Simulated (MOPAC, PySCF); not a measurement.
H7AlSi2, SMILES `[AlH]([SiH3])[SiH3]`, neutral singlet in the gas phase. 

Cartesian coordinates (Å):
SMILES: [SiH3][AlH][SiH3]
```xyz
10

Si    -2.1689     0.1464    -0.1447
Al     0.0190    -0.5375     0.7545
Si     2.1571     0.1449    -0.2584
H     -2.9916    -1.0421    -0.4985
H     -2.9366     0.9216     0.8676
H     -2.0584     0.9912    -1.3622
H      0.0522    -1.4658     2.0409
H      1.9860     1.0696    -1.4090
H      2.9030    -1.0453    -0.7512
H      3.0302     0.8246     0.7365
```
Charge 0, multiplicity 1.

All levels are single points at this geometry (B3LYP-D3(BJ)/def2-TZVP); Pople sets use spherical d functions. Orbital energies aren't observables, and empty levels follow the basis.

PM3 in MOPAC gives dipole (D) = 0.28.

Problem. Estimate the dipole (D) from each of these levels: B3LYP-D3(BJ)/def2-TZVP in PySCF; PBE-D3(BJ)/def2-TZVP in PySCF; BP86/6-31G* in PySCF; M06-2X/6-31G* in PySCF; HF/6-31G* in PySCF; AM1 in MOPAC; PM6 in MOPAC; PM7 in MOPAC.

Solution. 
| level | dipole (D) |
|---|---|
| B3LYP-D3(BJ)/def2-TZVP in PySCF | 0.19 |
| PBE-D3(BJ)/def2-TZVP in PySCF | 0.15 |
| BP86/6-31G* in PySCF | 0.23 |
| M06-2X/6-31G* in PySCF | 0.28 |
| HF/6-31G* in PySCF | 0.36 |
| AM1 in MOPAC | 0.10 |
| PM6 in MOPAC | 0.14 |
| PM7 in MOPAC | 0.63 |
